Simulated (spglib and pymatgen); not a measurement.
Space group I4/mmm (No. 139); a = b = 3.965 Å, c = 25.119 Å, α = β = γ = 90.00°

```tsv
atom	site	symmetry	x	y	z
Nb	4e	4mm	0.0000	0.0000	0.4123
Bi	4e	4mm	0.0000	0.0000	0.2011
Pb	2a	4/mmm	0.0000	0.0000	0.0000
O	8g	2mm.	0.0000	0.5000	0.0799
O	4d	-4m2	0.0000	0.5000	0.2500
O	2b	4/mmm	0.0000	0.0000	0.5000
O	4e	4mm	0.0000	0.0000	0.3366
```

The cell is strained by +3 % along [010]; perpendicular directions and fractional coordinates are kept.

Give the symmetry of the changed crystal and its independent sites.

Orthorhombic, point group mmm (order 8, from 16), Pearson symbol oI28. Sites in one of the equivalent settings:

Space group Immm (No. 71); a = 3.9649 Å, b = 4.0838 Å, c = 25.1194 Å, α = 90.00°, β = 90.00°, γ = 90.00°

```csv
atom,site,symmetry,x,y,z
Nb,4i,mm2,0.0000,0.0000,0.4123
Bi,4i,mm2,0.0000,0.0000,0.2011
Pb,2a,mmm,0.0000,0.0000,0.0000
O,4j,mm2,0.0000,0.5000,0.0799
O,4j,mm2,0.5000,0.0000,0.0799
O,4j,mm2,0.0000,0.5000,0.2500
O,2c,mmm,0.0000,0.0000,0.5000
O,4i,mm2,0.0000,0.0000,0.3366
```

Coordinates from mp-23101 of the Materials Project (computed, not measured). Worked out with spglib and pymatgen to 0.01 Å.
